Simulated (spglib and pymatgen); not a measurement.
# K₃Na(SO₄)₂: a form to analyse

The cell below is in an arbitrary setting: basis, origin, orientation and order of atoms are not standard.

```
K3Na(SO4)2
1.0
    3.33814     8.56151     1.93378
    5.55641    -0.54970     1.43654
   -1.52955     3.51100    -4.30963
K Na O S
3 1 8 2
Cartesian
  4.92002   2.29499   0.70225
  5.52957   6.26505  -0.13616
  6.13906  10.23512  -0.97458
  1.84707   0.50365   0.33350
  3.31106  10.22649  -1.60860
  2.19166   2.85332  -0.10025
  2.35787   5.27623   0.18390
  3.95785   8.74183   0.21377
  3.14480   7.80359  -1.89277
  1.54488   4.33798  -1.92262
  3.89446   4.10553  -1.31517
  7.16467   8.42457   1.04286
  2.49469   4.16369  -0.77103
  3.00798   8.91613  -0.93784
```

Question: Find the space group, the conventional cell and the occupied Wyckoff positions.

Answer: Trigonal, point group -3m, Pearson symbol hP14; the primitive cell holds 14 atoms. Sites, in one of the equivalent choices of origin:

Space group P-3m1 (No. 164); a = b = 5.765 Å, c = 7.412 Å, α = β = 90.00°, γ = 120.00°

```tsv
atom	site	symmetry	x	y	z
K	2d	3m.	0.3333	0.6667	0.1763
K	1b	-3m.	0.0000	0.0000	0.5000
Na	1a	-3m.	0.0000	0.0000	0.0000
S	2d	3m.	0.6667	0.3333	0.2683
O	6i	.m.	0.3848	0.1924	0.1972
O	2d	3m.	0.6667	0.3333	0.4670
```

Structure: Materials Project mp-22457, relaxed with DFT. Worked out with spglib and pymatgen to 0.01 Å.
